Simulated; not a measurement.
Output of an unnamed-code run (abridged):

```
Pseudopotentials: kind: paw
Pseudopotential: Ti, paw, valence charge 12
Pseudopotential: C, paw, valence charge 4
Crystal: 2 atoms, lattice volume = 21.846 Å³
Basis set: ecut = 420.4159175005146 eV, 411 PW (Γ), exchange–correlation on 48×48×48 points (8 copies of the dense FFT grid, shifted against one another)
Bands: 12, of which v1, the nominal top of the filled ones, is band 8 counted from 1 (7 counted from 0)
Symmetry: 48 space group operations
Space group: Fm-3m (ITA 225), of the structure as read, at distance tolerance 2.8e-5 Å
k-points: 84 of 2197
Initial density: superposition of atomic densities (chi_scale 0.1, normalization cell, long waves kept (reshape's long-wave potential 0.00 eV rms))
Initial wavefunctions: pseudopotential atomic-orbital guess
Eigensolver: davidson
Functional: x = pbe(κ = 0.804, μ = 0.2195149727645171), c = pbe(β = 0.06672455060314922)
SCF iter   1: F=—  HF=-2753.198750 eV  |F-HF|=—  |Δ(HF+E_count)|=         —  Δρ=1.35e-1  dr2=5.46e0  ethr=3.10e-3  ⟨swp⟩=4.2  Hψ=4863  notcnv=0
all-band conjugate gradients solve this SCF's bands
preconditioner: auto → none
SCF iter   2: F=—  HF=-2752.691003 eV  |F-HF|=—  |Δ(HF+E_count)|=   5.08e-1  S|Δr|=    0.00e0  Δρ=9.46e-2  dr2=2.73e0  ethr=3.10e-3  ⟨swp⟩=2.0  Hψ=2012  notcnv=0  defer=1
SCF iter   3: F=—  HF=-2752.200005 eV  |F-HF|=—  |Δ(HF+E_count)|=   4.91e-1  S|Δr|=    0.00e0  Δρ=9.43e-3  dr2=1.24e-2  ethr=3.10e-3  ⟨swp⟩=2.9  Hψ=2178  notcnv=0  defer=1
SCF iter   4: F=—  HF=-2752.196327 eV  |F-HF|=—  |Δ(HF+E_count)|=   3.68e-3  S|Δr|=    0.00e0  Δρ=1.49e-3  dr2=1.78e-4  ethr=7.72e-5  ⟨swp⟩=2.1  Hψ=2315  notcnv=0  defer=1
SCF iter   5: F=—  HF=-2752.196739 eV  |F-HF|=—  |Δ(HF+E_count)|=   4.12e-4  S|Δr|=    0.00e0  Δρ=4.56e-4  dr2=3.37e-5  ethr=1.11e-6  ⟨swp⟩=2.0  Hψ=1340  notcnv=0  defer=1
SCF iter   6: F=—  HF=-2752.196744 eV  |F-HF|=—  |Δ(HF+E_count)|=   4.51e-6  S|Δr|=    0.00e0  Δρ=5.95e-5  dr2=7.39e-7  ethr=2.11e-7  ⟨swp⟩=2.1  Hψ=1600  notcnv=0
SCF iter   7: F=-2752.196743 eV  HF=-2752.196743 eV  |F-HF|=1.95e-9  |Δ(HF+E_count)|=   1.78e-7  S|Δr|=    0.00e0  Δρ=3.49e-6  dr2=2.39e-9  ethr=6.25e-10  ⟨swp⟩=5.4  Hψ=4534  notcnv=0
SCF 1 converged in 7 iterations: F = -2752.196743 eV  dr2 = 2.39e-9
SCF converged after 7 iterations
Stability not checked (fill_not_monotonic)
Free energy (F): -2752.196743 eV
Harris-Foulkes:  -2752.196743 eV  (|F-HF|=1.95e-9)
Internal energy: -2752.196537 eV  (E = F + TS)
E sigma→0 (E₀):  -2752.196675 eV
Entropy (-TS):   -0.000206 eV (-0.103 meV/atom)
Fermi energy:    13.456770 eV
--- Per-component energies (eV) ---
  E_band       = -131.594811
  E_kinetic    = 362.215405
  E_local      = -872.492064  (includes V_loc(G=0)·N_el)
  E_nonlocal   = 82.260651
  E_hartree    = 339.314108
  E_xc         = -163.373290
  E_vxc        = -203.764614  (∫ρ·V_xc dr)
  E_paw        = -1140.176659  (= ΣΔE_a)
  E_vpaw       = -178.444062  (= ΣTr[D̂ρ^β])
  E_aug_tail   = -0.000056  (compensation charges beyond the density's cutoff)
  E_ewald      = -1359.944632
  E_smearing   = -0.000206  (= −TS)
  E_closure    = 0.000000  (closes the sum)
  Σ components = -2752.196743   (vs F -2752.196743, Δ=0.00e0)
--- Forces (eV/Å), atoms counted from 1 ---
  atom   1  Ti    -0.00000000     0.00000000     0.00000000
  atom   2  C      0.00000000    -0.00000000    -0.00000000
  max |Σ_I F_I| component: 2.50e-30 eV/Å
--- Stress (GPa, compression-positive) ---
      -15.551442       0.000000       0.000000
        0.000000     -15.551442      -0.000000
       -0.000000      -0.000000     -15.551442
  P = ⅓ Tr σ = -15.5514 GPa (-155.514 kbar)
  The stress holds the Pulay correction. Without it, at fixed plane waves, as pw.x and ABINIT print it: P = -15.7531 GPa
--- Band table (eV; the first three rows and the last of 84) ---
  k-point 0: bands = ["-43.3371", "-19.4044", "-19.4044", "-19.4044", "1.3689", "14.0901", "14.0901", "14.0901", "14.9923", "14.9923", "15.0181", "15.0181"]
  k-point 1: bands = ["-43.3342", "-19.4267", "-19.4065", "-19.4065", "1.4910", "13.5094", "13.7469", "13.7469", "14.3701", "14.3701", "15.2913", "16.1569"]
  k-point 2: bands = ["-43.3259", "-19.4882", "-19.4126", "-19.4126", "1.8464", "12.4058", "12.8403", "12.8403", "14.5669", "14.5669", "15.6218", "17.3621"]
  k-point 83: bands = ["-43.2678", "-19.6526", "-19.6216", "-19.5328", "4.0944", "10.1831", "10.5146", "11.0069", "15.7758", "16.1009", "16.6547", "17.9162"]
```

The structure:

```xyz
2
Lattice="0.0000 2.2188 2.2188 2.2188 0.0000 2.2188 2.2188 2.2188 0.0000" Properties=species:S:1:pos:R:3 pbc="T T T"
Ti     0.0000     0.0000     0.0000
C      2.2188     2.2188     2.2188
```

Problem. What input produced this log?

Solution. Other spellings and defaults could give the same log, and not every line can be read from it. The input that was run (DFT, PBE, plane waves, PAW files):

Input for the unnamed code:
```yaml
crystal:
  lattice:
    - [0.00000000, 2.21878000, 2.21878000]
    - [2.21878000, 0.00000000, 2.21878000]
    - [2.21878000, 2.21878000, 0.00000000]
  atoms:
    - { symbol: Ti, position: [0.00000000, 0.00000000, 0.00000000] }
    - { symbol: C, position: [0.50000000, 0.50000000, 0.50000000] }
basis:
  ecutwfc: 30.9 Ry
kpoints:
  mp_grid:
    grid: [13, 13, 13]
hamiltonian:
  xc: pbe
  pseudopotentials:
    paw: { folder: ./paw }
    kind: paw
scf:
  occupations:
    method: cold
    width: 0.0073 Ry
output:
  forces: true
  eigenvalues: true
  stress: true
```

The starting cell comes from a database of computed structures (which also holds hypothetical and non-ambient phases and stackings), without a prior relaxation at this level. Its lattice was rescaled by a random factor within 2.5 % of one. Spin polarisation is off. With a pressure of about -16 GPa the cell is away from its equilibrium volume at this level. The unnamed code's pressure includes its estimate of the finite-basis (Pulay) stress.

The unnamed code is a quantum-chemistry and plane-wave program.
